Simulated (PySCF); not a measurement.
Gas-phase reaction: 2 Ga₂H₆ + 3 C₄H₈ (isobutene) ⇌ 4 Ga(CH₃)₃

Method: PySCF energies plus ideal-gas RRHO corrections (1 bar). † marks an energy on the PBE0/def2-TZVP geometry and frequencies. MP2 freezes the core. All species are closed-shell singlets. Ga: all electrons, no relativistic terms. Ga₂H₆: computed as isolated molecules; such fragments, hydroxides, amides, oligomers or adducts are transient or little studied in the gas. MP2 isn't extrapolated to the basis-set limit.

r2SCAN/def2-TZVP† gives ΔH°(298 K) = -347 kJ.

Task: What do MP2/def2-SVP†, LDA/def2-TZVP†, BLYP/def2-TZVP† give?

Result: MP2/def2-SVP†: -335 kJ; LDA/def2-TZVP†: -311 kJ; BLYP/def2-TZVP†: -330 kJ. For scale, ΔH°(298 K) is -347 kJ at this level, -362 kJ at ωB97M-V/def2-TZVP†, and runs from -429 to -265 kJ over the 18 levels computed.
